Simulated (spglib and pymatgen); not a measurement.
DyZnSi in P-6m2

Space group P-6m2 (No. 187); a = 4.075 Å, b = 4.075 Å, c = 4.050 Å, α = 90.00°, β = 90.00°, γ = 120.00°

| atom | site | symmetry | x | y | z |
|---|---|---|---|---|---|
| Dy | 1a | -6m2 | 0.0000 | 0.0000 | 0.0000 |
| Zn | 1d | -6m2 | 0.3333 | 0.6667 | 0.5000 |
| Si | 1f | -6m2 | 0.6667 | 0.3333 | 0.5000 |

In a 2×2×2 supercell of the conventional cell, repeated periodically, the Si atom at (0.6667, 0.3333, 0.5000) of the first cell is replaced by Sc; no atom relaxes.

Task: Give the symmetry of the changed crystal and its independent sites.

Result: Hexagonal, point group -6m2 (order 12, from 12), Pearson symbol hP24. (No energy is implied.) Sites in one of the equivalent settings:

Space group P-6m2 (No. 187); a = 8.150 Å, b = 8.150 Å, c = 8.100 Å, α = 90.00°, β = 90.00°, γ = 120.00°

```
atom  site  symmetry       x       y       z
----  ----  --------  ------  ------  ------
Dy      6n       .m.  0.1667  0.3333  0.2500
Dy      2i       3m.  0.6667  0.3333  0.2500
Zn      3j       mm2  0.3333  0.1667  0.0000
Zn      3k       mm2  0.3333  0.1667  0.5000
Zn      1c      -6m2  0.3333  0.6667  0.0000
Zn      1d      -6m2  0.3333  0.6667  0.5000
Sc      1a      -6m2  0.0000  0.0000  0.0000
Si      1b      -6m2  0.0000  0.0000  0.5000
Si      3j       mm2  0.0000  0.5000  0.0000
Si      3k       mm2  0.5000  0.5000  0.5000
```

Structure: Materials Project mp-1225041, relaxed with DFT. By spglib and pymatgen, symprec 0.01 Å.
